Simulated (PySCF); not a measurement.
NaH, SMILES [NaH].

Geometry optimised at B3LYP-D3(BJ)/def2-TZVPD.

Level of theory: ωB97X/def2-TZVPD run with PySCF.

Isolated molecule, no solvent.

```
Item                                                                                                            Value
---------------------------------------------------------------------------------------------  ----------------------
total energy                                                                                       -162.83731 hartree
point group                                                                                                       C∞v
highest occupied level                                                                                       -7.29 eV
lowest empty level                                                                                            0.06 eV
orbital gap                                                                                                   7.35 eV
dipole moment                                                                                                  6.76 D
quadrupole, principal values (traceless, Buckingham form, about the centre of nuclear charge)   -7.41, 3.71, 3.71 D·Å
mean static polarisability                                                                       36.4 bohr³ (5.40 Å³)
polarisability, principal values                                                               35.3, 35.3, 38.8 bohr³
```
